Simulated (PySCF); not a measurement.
Gas-phase reaction: GeF4 + GeH4 ⇌ 2 GeH2F2

Computed with PySCF and rigid-rotor harmonic-oscillator thermochemistry at 1 bar. † marks an energy on the PBE0/def2-TZVP geometry and frequencies. MP2 and CCSD(T) freeze the core. All species are closed-shell singlets. Ge: all electrons, no relativistic terms. GeH2F2: computed as isolated molecules; such fragments, hydroxides, amides, oligomers or adducts are transient or little studied in the gas. MP2 isn't extrapolated to the basis-set limit. CCSD(T) isn't extrapolated to the basis-set limit.

HF/def2-TZVP† gives ΔH°(298 K) = -8 kJ.

Q: What do ωB97X-V/def2-TZVP†, CCSD(T)/def2-SVP†, MP2/def2-TZVPP† give?

A: ωB97X-V/def2-TZVP†: -9 kJ; CCSD(T)/def2-SVP†: 2 kJ; MP2/def2-TZVPP†: 0 kJ. For scale, ΔH°(298 K) is -8 kJ at this level, -8 kJ at ωB97M-V/def2-TZVP†, and runs from -128 to 3 kJ over the 20 levels computed.
